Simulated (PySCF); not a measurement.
Gas-phase reaction: 2 NO2 ⇌ N2 + 4 O

Energies from PySCF (xtb for GFN2), thermal terms from the rigid-rotor harmonic-oscillator model, ideal gas at 1 bar. 'Table' is the NASA 1993 thermochemical table (part measured, part estimated). Open shells (unrestricted): NO2 (multiplicity 2), O (multiplicity 3); the rest are closed-shell singlets. GFN2 has no spin-polarisation term. Spin-orbit splitting is ignored; it lowers the true energy and changes the entropy of O.

PBE/def2-SVP gives ΔH°(298 K) = 1279.7 kJ.

**Question.** What does GFN2-xTB give, and where does the table lie?

**Answer.** GFN2-xTB: 2546.8 kJ. Table: 928.3 kJ.
